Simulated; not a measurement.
# Worked sum: energy of one form of BaO over another

Subject: the energy of one form of BaO over another. The value is E(A) − E(B), in meV per atom.

A: BaO (CsCl type, Pm-3m), 2 atoms in the cell; this is a structure built by hand that this text hasn't matched to a measured one.
```
CELL_PARAMETERS angstrom
      3.34002     0.00000     0.00000
      0.00000     3.34002     0.00000
      0.00000     0.00000     3.34002
ATOMIC_POSITIONS crystal
  Ba 0.00000 0.00000 0.00000
  O  0.50000 0.50000 0.50000
```

B: BaO (rock salt, Fm-3m), 2 atoms in the cell. Conventional cell: a = 5.5740 Å, b = 5.5740 Å, c = 5.5740 Å, α = 90.00°, β = 90.00°, γ = 90.00°.

The program with PAW potentials; structures come from PBE relaxations, nuclei static, no net charge. The program runs with its default PAW set. Other levels take these structures. The lattices are those relaxed with PBE, so at other levels the solids can be strained, which adds to the spread. A dispersion term (D3(BJ), or D4 for r2SCAN) was computed beside these levels and is taken off wherever the name lacks it. Spin-orbit coupling is left out. No phonons were computed, so the higher form may be unstable once its symmetry is let go.

Total energies of the cells in eV, at zero smearing width. They compare only within one column; the weights balance every element.

```
cell                atoms  weight          PBE   PBE+D3(BJ)
------------------  -----  ------  -----------  -----------
A: BaO (CsCl type)      2      +1  -6518.90085  -6519.42145
B: BaO (rock salt)      2      −1  -6519.54632  -6519.99109
```

PBE: (-6518.90085) − (-6519.54632) = 0.645 eV; dividing by 2 atoms gives 323 meV/atom.

PBE+D3(BJ): (-6519.42145) − (-6519.99109) = 0.570 eV; dividing by 2 atoms gives 285 meV/atom.

What follows from the PBE value: Against the thermal energy at 300 K, k_BT = 25.9 meV, the difference of 322.7 meV per atom is 12 k_BT. To turn the order at 1000 K, where k_BT = 86.2 meV, the higher one would need 3.7 k_B per atom more entropy.
